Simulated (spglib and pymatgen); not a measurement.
## K3MoF6: one structure

```
K3MoF6
1.0
    0.00000     4.49648     4.49648
    4.49648     0.00000     4.49648
    4.49648     4.49648     0.00000
K Mo F
3 1 6
Direct
  0.50000   0.50000   0.50000
  0.75000   0.75000   0.75000
  0.25000   0.25000   0.25000
  0.00000   0.00000   0.00000
  0.77252   0.22748   0.77252
  0.22748   0.77252   0.22748
  0.77252   0.22748   0.22748
  0.22748   0.77252   0.77252
  0.77252   0.77252   0.22748
  0.22748   0.22748   0.77252
```

**Question.** Compute the reciprocal basis b1, b2, b3 (a_i·b_j = 2π δ_ij).

**Answer.** rows in 1/Å:
```
-0.6987   0.6987   0.6987
 0.6987  -0.6987   0.6987
 0.6987   0.6987  -0.6987
```

Zone volume 1.364 Å⁻³.

**Question.** How many irreducible k-points remain of a Γ-centred 6×6×6 mesh, with time reversal?

**Answer.** 16 of 216.

Coordinates from mp-553896 of the Materials Project (computed, not measured). Analysis: spglib and pymatgen, 0.01 Å.
